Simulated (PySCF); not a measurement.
The aim was a calculation of C3H12BN, triplet, at the geometry of the source list (a higher spin typed on purpose: for a closed-shell molecule this is an excited state) (in this run its highest filled SCF level lies above zero, so its values depend strongly on the basis, on diffuse functions most of all) with CCSD/STO-3G (PySCF).

Here is a job for PySCF.
```python
from pyscf import gto, scf, cc

mol = gto.M(
    atom='''
B     0.73750000    1.03520000    0.98470000
H     1.90450000    0.92400000    0.77220000
H     0.32390000    2.11630000    0.70250000
H     0.44290000    0.70950000    2.09220000
C     0.28370000    0.31700000   -1.41040000
N    -0.02000000   -0.02810000   -0.02680000
C    -1.46080000    0.04080000    0.18640000
C     0.44840000   -1.38070000    0.25100000
H    -0.19710000   -0.37960000   -2.10670000
H     1.36090000    0.29130000   -1.56150000
H    -0.06310000    1.32760000   -1.61550000
H    -1.68590000   -0.21350000
H    -1.99290000   -0.64740000   -0.48030000
H    -1.80510000    1.05680000    0.00480000
H    -0.04610000   -2.11190000   -0.39860000
H     1.52390000   -1.43000000    0.09490000
H     0.24530000   -1.62730000    1.29110000
''',
    basis='sto-3g',
    spin=2,
    verbose=4,
)

mf = scf.UHF(mol)
mf.kernel()

mycc = cc.CCSD(mf)
mycc.kernel()
print('E(CCSD) = %.10f' % mycc.e_tot)
```

Output, abridged:

```
Traceback (most recent call last):
  File "input.py", line 3, in <module>
  File "site-packages/pyscf/gto/mole.py", line 119, in M
  File "site-packages/pyscf/gto/mole.py", line 2558, in build
  File "site-packages/pyscf/gto/mole.py", line 394, in format_atom
  File "site-packages/pyscf/gto/mole.py", line 394, in <listcomp>
  File "site-packages/pyscf/gto/mole.py", line 372, in str2atm
ValueError: Coordinates error in H    -1.68590000   -0.21350000
```

What went wrong, and how is it mended?

The z coordinate of atom 12 was lost. The program stops before any SCF cycle: `ValueError: Coordinates error in H    -1.68590000   -0.21350000`. Mend: give three coordinates.
```diff
-H    -1.68590000   -0.21350000
+H    -1.68590000   -0.21350000    1.22000000
```
The mended run converges to -197.12149 Eh.
